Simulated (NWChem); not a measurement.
Species: CH3FSSe; SMILES CS[Se]F

```xyz
7

Se     0.3712    -0.8175     0.1229
F     -1.2203    -1.5380    -0.2967
S      0.2117     1.2096    -0.6184
C     -0.6179     2.1401     0.7375
H     -1.6273     1.7567     0.8949
H     -0.6713     3.1812     0.4038
H     -0.0383     2.0804     1.6605
```
Atoms are numbered in this order, from 1.

Program: NWChem. Pople sets run with spherical d functions. All runs use the structure optimised with B3LYP/6-31G* (spherical d). GIAO values for the isolated, static molecule; σ is the absolute isotropic shielding, δ = σ(reference) − σ with the isolated reference molecule computed at the same levels (13C: tetramethylsilane, 19F: trichlorofluoromethane, 1H: tetramethylsilane). Spin-orbit effects, on the heavy nuclei and on their neighbours, are missing.

**Question.** What does the run give for B3LYP/6-31G*? Quantities: σ Se1 (ppm); δ F2 (ppm); σ S3 (ppm); δ C4 (ppm); δ H5 (rotor mean) (ppm).

**Answer.** 
```yaml
"σ Se1 (ppm)": -149.3
"δ F2 (ppm)": -310.0
"σ S3 (ppm)": 315.2
"δ C4 (ppm)": 29.5
"δ H5 (rotor mean) (ppm)": 2.48
```
